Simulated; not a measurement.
# Structural relaxation of random alloy of the MnP-type NiSi-NiGe line, x = 0.125 (64 atoms), part 2 of 2

Aim: bring random alloy of the MnP-type NiSi-NiGe line, x = 0.125 (64 atoms) to a nearby minimum of the energy and see what moves.

Kohn-Sham DFT, PBE, PAW (set soft_2), plane waves.

The cell: 32 Ni, 28 Si and 4 Ge. The host structure and its lattice constant were typed by rule, without a check against the phase diagram. The main run has no spin polarisation.

So far. Step 3 (Cell and atoms relaxed): The relaxation changed the energy by -11.5 meV/atom, and atoms moved by 0.056 Å r.m.s., 0.11 Å at most.

## (5) Single point at the relaxed geometry

The electronic structure is read at the final geometry, in a run of its own.

input.yaml reads:

```yaml
crystal:
  lattice:
    - [10.54907, -0.00023, 0.00015]
    - [-0.00015, 6.60242, 0.00015]
    - [0.00016, 0.00026, 11.40561]
  atoms:
    - { symbol: Ni, position: [0.00632, 0.12433, 0.09717] }
    - { symbol: Ni, position: [0.24551, 0.3754, 0.34406] }
    - { symbol: Ni, position: [0.49352, 0.37553, 0.40317] }
    - { symbol: Ni, position: [0.2511, 0.13312, 0.15499] }
    [... 54 atom lines left out ...]
    - { symbol: Ni, position: [0.00014, 0.86783, 0.90518] }
    - { symbol: Ni, position: [0.75611, 0.63424, 0.65671] }
    - { symbol: Si, position: [0.58989, 0.62491, 0.78879] }
    - { symbol: Si, position: [0.66022, 0.87557, 0.53874] }
    - { symbol: Si, position: [0.91219, 0.87408, 0.71237] }
    - { symbol: Si, position: [0.84012, 0.6262, 0.96201] }
kpoints:
  mp_grid: { grid: [2, 3, 2] }
hamiltonian:
  xc: pbe
scf:
  occupations: { method: fermi_dirac, width: 0.1 }
output:
  forces: true
  stress: true
  populations: true
  dos:
    method: { smearing: { sigma: 0.08 } }
    de: 0.05
    projected: { site_lists: { Ge: [Ge], Ni: [Ni], Si: [Si] } }
  eigenvalues: true
  write_density: true
  write_potential: true
  volumetric_format: npy
```

The run is started by

```
> dft run input.yaml --threads 6 --pin off --max-ram 102400MiB --backend cuda --events-out ev --progress --plain --runs-dir out
```

Numbers of over 12 decimals in the logs are rounded to 6 here.

Log:

```text
[...]
GPU FFT provider: cuFFT
GPU libraries: cuBLAS 13.8.2, cuFFT 12.4.0, cuSOLVER 12.3.4
Crystal: 64 atoms, lattice volume = 794.394 Å³
Basis set: ecut = 420 eV, 15451 PW (Γ), exchange–correlation on 144×90×160 points (8 copies of the dense FFT grid, shifted against one another)
Bands: 447, of which v1, the nominal top of the filled ones, is band 372 counted from 1 (371 counted from 0)
Symmetry: 1 space group operations
[...]
k-points: 8 of 12 (time reversal used)
[...]
GPU buffer pool allocated for 259200 grid points (all kernels)
[...]
SCF iter   1: F=—  HF=-221884.537954 eV  |F-HF|=—  |Δ(HF+E_count)|=         —  Δρ=4.48e-3  dr2=5.98e-2  ethr=1.77e-3  ⟨swp⟩=5.6  Hψ=13120  notcnv=0  defer=83
[...]
SCF iter   9: F=-221884.533493 eV  HF=-221884.533493 eV  |F-HF|=9.23e-8  |Δ(HF+E_count)|=   4.78e-8  Δρ=2.45e-6  dr2=7.06e-8  ethr=1.34e-11  ⟨swp⟩=17.4  Hψ=39359  notcnv=0
SCF 1 converged in 9 iterations: F = -221884.533493 eV  dr2 = 7.06e-8
[...]
SCF converged after 9 iterations
Free energy (F): -221884.533493 eV
[...]
Internal energy: -221884.080011 eV  (E = F + TS)
E sigma→0 (E₀):  -221884.306752 eV
Entropy (-TS):   -0.453482 eV (-7.086 meV/atom)
Fermi energy:    14.629644 eV
[...]
--- Forces (eV/Å), atoms counted from 1 ---
  atom   1  Ni     0.00005938    -0.00043165     0.00013640
  atom   2  Ni     0.00018867     0.00026566    -0.00110550
  atom   3  Ni    -0.00009072     0.00038751     0.00007844
  atom   4  Ni    -0.00038829     0.00116893     0.00048627
  atom   5  Si     0.00147080    -0.00002128     0.00057977
  atom   6  Si    -0.00092459     0.00017210     0.00018222
  atom   7  Si    -0.00115598    -0.00043520    -0.00047389
  atom   8  Si     0.00284225    -0.00033728     0.00010838
  atom   9  Ni    -0.00060332     0.00029007    -0.00015505
  atom  10  Ni    -0.00037495    -0.00024621    -0.00183334
  atom  11  Ni     0.00041965     0.00025158     0.00028611
  atom  12  Ni     0.00014633     0.00076883     0.00000744
  atom  13  Si     0.00115170    -0.00006947     0.00169431
  atom  14  Si    -0.00123994     0.00013955     0.00052702
[...]
atom  63  Si    -0.00302527     0.00058189     0.00024114
  atom  64  Si     0.00191817     0.00054379    -0.00110216
  max |Σ_I F_I| component: 8.16e-6 eV/Å
--- Stress (GPa, compression-positive) ---
        0.007262      -0.000034      -0.000369
       -0.000034      -0.005630       0.000215
       -0.000369       0.000215      -0.007815
  P = ⅓ Tr σ = -0.0021 GPa (-0.021 kbar)
--- Band table (eV; the first three rows and the last of 8) ---
[...]
--- Löwdin populations: 64 sites ---
  site symbol       q [e]
     0     Ni     17.4889
     1     Ni     17.4924
     2     Ni     17.4891
[...]
63     Si      4.2742
  spilling = 0.010191 (of n_electrons = 744.000000)
```

The job ended after 6.5 s (1 × NVIDIA H100 80GB HBM3 with 6 threads of AMD EPYC 7R13 (Zen 3), shared host; peak memory 2 GiB; 12 s of CPU time).

That memory is the host's; the program planned up to 17.1 GiB on the GPU.

The run gave:

* free energy: -221884.5335 eV
* free energy per atom: -3466.9458 eV/atom
* SCF cycles: 9
* pressure: -0.002061 GPa
* r.m.s. force component: 0.00106 eV/Å
* longest force: 0.00356 eV/Å
* Fermi energy: 14.63 eV
* levels partly filled by over 2 per cent: 50
* spilling of the projection: 0.01019

Density of states as counts of states in windows of 1 eV (from the Fermi level), total and the larger projections:

```csv
from (eV),to (eV),total,Ni d,Si p,Si s
-10,-9,9.8,0.5,2.4,4.2
-9,-8,17.3,1.8,3.3,8.1
-8,-7,14.4,2.5,1.9,8.4
-7,-6,12.3,2.7,6.3,0.9
-6,-5,26.3,8.5,11.6,2.0
-5,-4,35.7,18.8,11.3,1.6
-4,-3,103.9,80.7,15.8,1.2
-3,-2,114.5,100.1,8.9,0.7
-2,-1,70.3,57.5,7.8,1.3
-1,0,20.7,12.4,5.0,1.3
0,1,23.4,9.4,8.6,2.1
1,2,24.1,7.5,9.4,3.0
2,3,24.9,5.4,11.5,2.5
3,4,24.8,3.6,11.5,1.9
```

Between -26 and -10 eV lie 62 more states.

The stored curve holds about 488 of the 744 electrons; the rest, give or take the few that broadening carries across the Fermi level, lie in deeper levels below its range.

The levels nearest the highest filled one (over half full), pooled over k-points and spins:

```csv
level less the highest filled one (eV),occupation
-0.224,1.81
-0.168,1.70
-0.127,1.58
-0.103,1.49
-0.0234,1.14
0,1.02
0.0072,0.987
0.0144,0.951
0.0148,0.95
0.0776,0.651
0.079,0.645
0.0909,0.594
```

Electrostatic potential energy in the ac plane at fractional y = 0.116, with atoms of Ni and Si and Ge within 0.2 Å of it. With pseudopotentials it is smooth inside the atoms' cores, unlike the true potential.

Ten even steps from '_' (-53 eV) to '@' (17 eV), each cell a mean:
```
@@@@@@@@@@@@@@%%++..__..++%%@@@@@@@@@@@@@@@@%%**==--==++%%@@
@@@@@@@@@@@@@@@@**--..--**@@@@@@@@@@@@@@@@@@%%**==--==**%%@@
@@@@%%%%@@@@@@@@%%######%%@@@@@@@@@@%%@@@@@@@@%%##**##%%@@@@
%%**====**%%@@@@@@@@@@@@@@@@@@%%##====**%%@@@@@@@@@@@@@@@@@@
##--____--##@@@@@@@@@@@@@@@@@@##--____--##@@@@@@@@@@@@@@@@@@
##==....==%%@@@@@@@@@@@@@@@@@@%%==....==##@@@@@@@@@@@@@@@@@@
@@##****%%%%##****%%@@@@@@@@@@@@%%****##%%##++++##@@@@@@@@@@
%%%%@@@@@@##::__..++%%@@@@@@%%%%%%@@@@@@##--____--%%@@@@@@%%
::==##@@@@##::____==%%@@@@##--::==##@@@@%%--____--%%@@@@**--
__..**@@@@%%**++++##@@@@%%==____..**@@@@@@##++++##@@@@%%==__
::==##@@@@@@@@@@@@%%%%%%%%**--..--##@@@@@@@@@@@@%%%%%%%%**--
%%%%@@@@@@@@@@@@##++==++##%%%%##%%@@@@@@@@@@@@%%++==++##%%%%
@@@@@@@@@@@@@@%%++..__..++%%@@@@@@@@@@@@@@@@%%++..__..++%%@@
@@@@@@@@@@@@@@@@**::..--**@@@@@@@@@@@@@@@@@@@@**--..::**%%@@
@@@@%%%%@@@@@@@@%%######%%@@@@@@@@%%%%@@@@@@@@%%##**##%%@@@@
%%**====**%%@@@@@@@@@@@@@@@@@@%%##====**%%@@@@@@@@@@@@@@@@@@
##--____--##@@@@@@@@@@@@@@@@@@##--____--##@@@@@@@@@@@@@@@@@@
##==....==%%@@@@@@@@@@@@@@@@@@%%==....==##@@@@@@@@@@@@@@@@@@
@@##****%%%%##****%%@@@@@@@@@@@@%%****##%%##++**%%@@@@@@@@@@
##%%@@@@@@##::____==%%@@@@@@%%%%%%@@@@@@##::____==%%@@@@@@%%
..--##@@@@##::____==%%@@@@##==::==##@@@@##::____==%%@@@@##--
____++@@@@@@##++++##@@@@@@++______++@@@@@@##++++##@@@@%%++__
::==##@@@@@@@@@@@@%%%%%%%%**--..--##@@@@@@@@@@@@%%%%%%%%##--
%%%%@@@@@@@@@@@@##++==++##%%%%##%%@@@@@@@@@@@@##**++**##%%%%
```
Columns run along a (10.5 Å; values clipped at the 3rd and 97th percentile), rows up along c (11.4 Å). Atoms in or near the plane, at fractional coordinates: Ni at (0.01, 0.10), Ni at (0.25, 0.15), Si at (0.09, 0.29), Si at (0.34, 0.46), Ni at (0.00, 0.60), Ni at (0.25, 0.65), Si at (0.09, 0.79), Si at (0.34, 0.96), Ni at (0.51, 0.09), Ni at (0.75, 0.16), Si at (0.59, 0.29), Si at (0.84, 0.46), Ni at (0.50, 0.59), Ni at (0.76, 0.66) and more.

Valence density in the ac plane at fractional y = 0.116, with atoms of Ni and Si and Ge within 0.2 Å of it. It is the smooth field of the valence electrons, not physical close to the nuclei.

Values in e/Å³, 13 rows by 16 columns, each cell a mean:
```
 0  0  0  0  0  0  0  0  0  0  0  0  1 21  4  0
 0  0  0  0  0  0  0  0  0  0  0  0  0  1  0  0
 0  0  0  0  0  0  0  0  0  0  0  0  0  0  0  0
 0  0  0  2  2  0  0  0  0  0  0  2  4  0  0  0
 8  1  0 11 19  1  0  4  7  1  0  9 24  1  0  4
18  1  0  1  1  0  0  9 18  1  0  0  1  0  0  8
 0  0  0  0  0  0  0  0  0  0  0  0  0  0  0  0
 0  0  0  0  0  0  0  0  0  0  0  0  0  0  0  0
 0  0  0  0  0  0  0  0  0  0  0  0  0  0  0  0
 0  0  0  0  0  0  0  0  0  0  0  0  0  0  0  0
 1  0  0  8 15  1  0  0  1  0  0  9 18  1  0  1
24  1  0  4  8  1  0  8 21  1  0  4  7  1  0  8
 3  0  0  0  0  0  0  2  4  0  0  0  0  1  1  1
```
Columns run along a (10.5 Å), rows up along c (11.4 Å). Atoms in or near the plane, at fractional coordinates: Ni at (0.01, 0.10), Ni at (0.25, 0.15), Si at (0.09, 0.29), Si at (0.34, 0.46), Ni at (0.00, 0.60), Ni at (0.25, 0.65), Si at (0.09, 0.79), Si at (0.34, 0.96), Ni at (0.51, 0.09), Ni at (0.75, 0.16), Si at (0.59, 0.29), Si at (0.84, 0.46), Ni at (0.50, 0.59), Ni at (0.76, 0.66) and more.

The surroundings of Ge46, one of the 4 Ge atoms, nearest first, numbered as they follow in the input and with coordinates relative to it.

```csv
atom,x,y,z,distance (Å)
Ge46,0.00,0.00,0.00,0.00
Ni3,-1.77,0.00,-1.57,2.36
Ni60,1.00,1.71,1.32,2.38
Ni44,1.01,-1.71,1.33,2.39
Ni41,-1.67,-1.64,0.60,2.41
Ni57,-1.67,1.64,0.60,2.42
Ni34,0.94,0.00,-2.26,2.45
Si56,1.91,1.67,-0.93,2.70
Si40,1.91,-1.67,-0.93,2.70
Si47,2.62,0.01,1.93,3.26
Si15,-2.64,0.00,1.94,3.27
Si62,-0.01,-3.30,-0.02,3.30
Si62,-0.01,3.30,-0.02,3.30
Si61,-0.75,1.65,2.83,3.36
Si45,-0.72,-1.64,2.84,3.36
Si37,-0.73,-1.63,-2.85,3.37
Si53,-0.73,1.64,-2.86,3.37
```

## (6) Functional r2SCAN (500 eV)

The meta-GGA r2SCAN uses the kinetic energy density as well as the density and its gradient. Besides, the cutoff goes from 420 to 500 eV.

This step: Kohn-Sham DFT, r2SCAN, PAW (set soft_2), plane waves.

input.yaml, as its differences from that of step 5:

```diff
@@ -10,3 +10,3 @@
 hamiltonian:
-  xc: pbe
+  xc: r2scan
 scf:
@@ -22,4 +22 @@
   eigenvalues: true
-  write_density: true
-  write_potential: true
-  volumetric_format: npy
```

Log:

```text
[...]
GPU FFT provider: cuFFT
GPU libraries: cuBLAS 13.8.2, cuFFT 12.4.0, cuSOLVER 12.3.4
Crystal: 64 atoms, lattice volume = 794.394 Å³
Basis set: ecut = 500 eV, 20165 PW (Γ), exchange–correlation on 320×200×360 points (64 copies of the dense FFT grid, shifted against one another)
Bands: 447, of which v1, the nominal top of the filled ones, is band 372 counted from 1 (371 counted from 0)
Symmetry: 1 space group operations
[...]
k-points: 8 of 12 (time reversal used)
[...]
GPU buffer pool allocated for 360000 grid points (all kernels)
[...]
SCF iter   1: F=—  HF=-222181.768629 eV  |F-HF|=—  |Δ(HF+E_count)|=         —  Δρ=2.97e-2  dr2=5.83e0  dr2_τ=1.71e0  ethr=1.77e-3  ⟨swp⟩=5.5  Hψ=13359  notcnv=0  defer=77
[...]
SCF iter  17: F=—  HF=-222183.352596 eV  |F-HF|=—  |Δ(HF+E_count)|=   3.61e-8  Δρ=5.89e-6  dr2=2.80e-7  dr2_τ=1.27e-9  ethr=4.01e-11  ⟨swp⟩=2.0  Hψ=4606  notcnv=0
SCF iter  18: F=-222183.352596 eV  HF=-222183.352596 eV  |F-HF|=3.56e-8  |Δ(HF+E_count)|=   1.11e-9  Δρ=1.99e-6  dr2=4.78e-8  dr2_τ=1.63e-10  ethr=1.34e-11  ⟨swp⟩=3.0  Hψ=12746  notcnv=0
SCF 1 converged in 18 iterations: F = -222183.352596 eV  dr2 = 4.78e-8
[...]
SCF converged after 18 iterations
Free energy (F): -222183.352596 eV
[...]
Internal energy: -222182.932821 eV  (E = F + TS)
E sigma→0 (E₀):  -222183.142709 eV
Entropy (-TS):   -0.419775 eV (-6.559 meV/atom)
Fermi energy:    14.531281 eV
[...]
Σ components = -222183.352596   (vs F -222183.352596, Δ=0.00e0)
--- Forces (eV/Å), atoms counted from 1 ---
  atom   1  Ni    -0.08774550    -0.00148526     0.08725522
  atom   2  Ni     0.06514545    -0.00107140     0.07743714
  atom   3  Ni     0.08654329    -0.00061183    -0.08421481
  atom   4  Ni    -0.06309913    -0.01528688    -0.08772224
[...]
atom  64  Si     0.00095396    -0.00091584     0.03977845
  max |Σ_I F_I| component: 1.32e-5 eV/Å
--- Stress (GPa, compression-positive) ---
       -5.497644       0.001397       0.000085
        0.001397      -4.363257      -0.000052
        0.000085      -0.000052      -4.891943
  P = ⅓ Tr σ = -4.9176 GPa (-49.176 kbar)
--- Band table (eV; the first three rows and the last of 8) ---
[...]
--- Löwdin populations: 64 sites ---
  site symbol       q [e]
     0     Ni     17.4910
     1     Ni     17.4957
     2     Ni     17.4913
[...]
63     Si      4.2679
  spilling = 0.010307 (of n_electrons = 744.000000)
```

Wall time 11 s (1 × NVIDIA H100 80GB HBM3 with 6 threads); peak memory 2.2 GiB.

That memory is the host's; the program planned up to 18.2 GiB on the GPU.

Geometry and reference: those of the single point at the relaxed geometry.

Forces differ from those of the single point at the relaxed geometry by 52 meV/Å r.m.s.; the pressure by -4.9 GPa. It took 11 s and 18 cycles; the reference's time can't be set against it, since the two runs asked for unlike analyses.

## (7) What came out

```yaml
energy_change_in_the_relaxation: -11.53 meV/atom
r_m_s_displacement: 0.056 Å
largest_displacement: 0.113 Å
free_energy_per_atom: -3466.9458 eV/atom
density: 6.177 g/cm³
pressure: -0.002061 GPa
r_m_s_force_component: 0.00106 eV/Å
wall_time_of_the_4_dft_runs: 40 s
```

Relaxation lowers the energy by 11.5 meV/atom and moves atoms by 0.056 Å r.m.s.; the r.m.s. force component goes from 0.30 to 0.0011 eV/Å. Displacements are taken in the final cell, so they leave out its strain. The cell shrank by 0.0 % in volume. From the first step to the last the energy fell by 0.738 eV, across changes of basis, and the largest move was 0.11 Å (Ni42). 50 levels are partly filled, by over 2 % (on the run's k-points): at this level the cell shows no clear gap.

[Logs are printed without paths, hosts, clocks, repeated set-up lines and the standing remarks that a program may print on its own settings, such as how far it seeks lower states.]

[Hosts, paths, dates, database ids (printed as entryN), source tags and the programs' standing remarks are cut or masked in the printed files.]
